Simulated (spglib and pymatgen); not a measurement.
# CaGe$_{2}$: a form to analyse

This cell was written in a non-standard basis with a shifted origin.

```
CaGe2
1.0
   -2.02464    -1.16893    20.30894
    0.00000     0.00000    30.46341
   -2.02464     3.50678     0.00000
Ca Ge
4 8
Direct
  0.88059   0.97651   0.70441
  0.38059   0.97651   0.20441
  0.88059   0.13803   0.70441
  0.38059   0.13803   0.20441
  0.38059   0.40776   0.20441
  0.38059   0.24244   0.20441
  0.88059   0.70677   0.70441
  0.38059   0.87210   0.20441
  0.38059   0.70677   0.20441
  0.88059   0.40776   0.70441
  0.88059   0.87210   0.70441
  0.88059   0.24244   0.70441
```

**Question.** Determine the space group and list the independent atoms.

**Answer.** Trigonal, point group -3m, Pearson symbol hR6; the primitive cell holds 6 atoms. Sites, in one of the equivalent choices of origin:

Space group R-3m, hexagonal axes (No. 166); a = b = 4.049 Å, c = 30.463 Å, α = β = 90.00°, γ = 120.00°

```csv
atom,site,symmetry,x,y,z
Ca,6c,3m,0.0000,0.0000,0.0808
Ge,6c,3m,0.0000,0.0000,0.1852
Ge,6c,3m,0.0000,0.0000,0.3505
```

Coordinates from mp-1024 of the Materials Project (computed, not measured). Analysis: spglib and pymatgen, 0.01 Å.
